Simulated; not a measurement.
Input and output of a self-consistent single point for the (110) slab of RuAl (cut from a parent of space group no. 221; 10 atoms in the cell) (unnamed code).

Level of theory: PBE, PAW files (plane waves; the unnamed code).

```yaml
crystal:
  lattice:
    - [2.97505, 0.00000, 0.00000]
    - [0.00000, 4.20736, 0.00000]
    - [0.00000, 0.00000, 22.41472]
  atoms:
    - { symbol: Al, position: [0.50000, 0.25000, 0.31229] }
    - { symbol: Ru, position: [0.00000, 0.75000, 0.31229] }
    - { symbol: Al, position: [0.50000, 0.75000, 0.40614] }
    - { symbol: Ru, position: [0.00000, 0.25000, 0.40614] }
    - { symbol: Al, position: [0.50000, 0.25000, 0.50000] }
    - { symbol: Ru, position: [0.00000, 0.75000, 0.50000] }
    - { symbol: Al, position: [0.50000, 0.75000, 0.59385] }
    - { symbol: Ru, position: [0.00000, 0.25000, 0.59385] }
    - { symbol: Al, position: [0.50000, 0.25000, 0.68771] }
    - { symbol: Ru, position: [0.00000, 0.75000, 0.68771] }
```

Reference input (self-consistent single point, DFT, PBE, plane waves, PAW files): basis.ecutwfc = 420 eV; kpoints.mp_grid.grid = 7 5 1; hamiltonian.xc = pbe; hamiltonian.pseudopotentials = {kind: paw} (the program's default PAW files); scf.occupations.method = fermi_dirac; scf.occupations.width = 0.1 eV. This run's input differs from it in these lines:

Input for the unnamed code:
```diff
@@ -20,3 +20,3 @@
   mp_grid:
-    grid: [7, 5, 1]
+    grid: [9, 7, 1]
 hamiltonian:
```

Output, abridged:

```
SCF iter   1: F=—  HF=-32089.313610 eV  |F-HF|=—  |Δ(HF+E_count)|=         —  Δρ=6.85e-2  dr2=4.66e1  ethr=3.10e-3  ⟨swp⟩=10.0  Hψ=5760  notcnv=0  defer=1
all-band conjugate gradients solve this SCF's bands
preconditioner: auto → LDOS
SCF iter   2: F=—  HF=-32088.361712 eV  |F-HF|=—  |Δ(HF+E_count)|=   9.52e-1  Δρ=7.18e-2  dr2=2.30e1  ethr=3.10e-3  ⟨swp⟩=6.8  Hψ=3435  notcnv=0  defer=8
   [... lines left out ...]
SCF iter   7: F=—  HF=-32084.199591 eV  |F-HF|=—  |Δ(HF+E_count)|=   2.04e-5  Δρ=8.40e-5  dr2=3.54e-5  ethr=4.98e-7  ⟨swp⟩=2.0  Hψ=1639  notcnv=0  defer=15
SCF iter   8: F=—  HF=-32084.199525 eV  |F-HF|=—  |Δ(HF+E_count)|=   6.59e-5  Δρ=2.66e-5  dr2=3.13e-6  ethr=3.72e-8  ⟨swp⟩=3.3  Hψ=2297  notcnv=0  defer=14
SCF iter   9: F=—  HF=-32084.199528 eV  |F-HF|=—  |Δ(HF+E_count)|=   2.62e-6  Δρ=7.99e-6  dr2=2.40e-7  ethr=3.29e-9  ⟨swp⟩=2.1  Hψ=1759  notcnv=0  defer=14
SCF iter  10: F=-32084.199529 eV  HF=-32084.199529 eV  |F-HF|=1.60e-8  |Δ(HF+E_count)|=   4.03e-7  Δρ=1.55e-6  dr2=7.36e-9  ethr=1.05e-10  ⟨swp⟩=16.8  Hψ=5884  notcnv=0
SCF 1 converged in 10 iterations: F = -32084.199529 eV  dr2 = 7.36e-9
Free energy (F): -32084.199529 eV
Internal energy: -32083.898564 eV  (E = F + TS)
E sigma→0 (E₀):  -32084.049046 eV
Entropy (-TS):   -0.300964 eV (-30.096 meV/atom)
Fermi energy:    5.256357 eV
--- Forces (eV/Å), atoms counted from 1 ---
  atom   1  Al     0.00000000     0.00000000    -0.15236351
  atom   2  Ru     0.00000000     0.00000000    -0.13676640
  atom   3  Al     0.00000000     0.00000000    -0.04697782
  atom   4  Ru    -0.00000000     0.00000000     0.02994542
  atom   5  Al     0.00000000     0.00000000     0.00000000
  atom   6  Ru     0.00000000     0.00000000     0.00000000
  atom   7  Al    -0.00000000     0.00000000     0.04697782
  atom   8  Ru     0.00000000     0.00000000    -0.02994542
  atom   9  Al    -0.00000000     0.00000000     0.15236351
  atom  10  Ru    -0.00000000     0.00000000     0.13676640
--- Stress (GPa, compression-positive) ---
        0.179331      -0.000000       0.000000
       -0.000000      -0.259171       0.000000
        0.000000       0.000000       1.429818
  P = ⅓ Tr σ = 0.4500 GPa (4.500 kbar)
  The stress holds the Pulay correction. Without it, at fixed plane waves, as pw.x and ABINIT print it: P = 0.3908 GPa
```

The run converged in 10 iterations. Against the reference run the free energy stays essentially unchanged (within 1 meV/atom) and the largest force goes from 0.177 to 0.152 eV/Å.

The starting cell has typed, rounded lattice constants, without a prior relaxation at this level. The slab is cut from that crystal, and its faces are unrelaxed. Its lattice was rescaled by up to half a per cent. Spin polarisation is off.
